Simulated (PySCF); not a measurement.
Gas-phase reaction: HBO2 + C4H10 (isobutane) → B(CH3)3 + HCOOH

Computed with PySCF and rigid-rotor harmonic-oscillator thermochemistry at 1 bar. † marks an energy on the PBE0/def2-TZVP geometry and frequencies; other levels use their own. CCSD(T) freezes the core. 6-31G* has spherical d functions here. All species are closed-shell singlets. Methyl groups turn as free rotors in B(CH3)3. CCSD(T) isn't extrapolated to the basis-set limit. The harmonic model lacks anharmonicity and excited electronic states, which grow with temperature; levels with a mode under 35 cm⁻¹ are left out. Internal rotation in C4H10 (isobutane), HCOOH is treated as a harmonic vibration of one conformer, which makes the entropy rough.

ΔH° and ΔS° at 298 K: CCSD(T)/def2-SVP† 204 kJ, 30 J/K; HF/6-31G* 174 kJ, 32 J/K; HF/def2-TZVP† 169 kJ, 30 J/K.

Task: With the heat capacities included, give log10 K (1 bar) at 800, 1000, 1200, 1400, 1800 K from CCSD(T)/def2-SVP†, HF/6-31G*, HF/def2-TZVP†.

Result: 
```csv
T (K),CCSD(T)/def2-SVP†,HF/6-31G*,HF/def2-TZVP†
800,-11.8,-9.8,-9.6
1000,-9.2,-7.6,-7.4
1200,-7.5,-6.1,-6.0
1400,-6.2,-5.1,-4.9
1800,-4.6,-3.7,-3.6
```
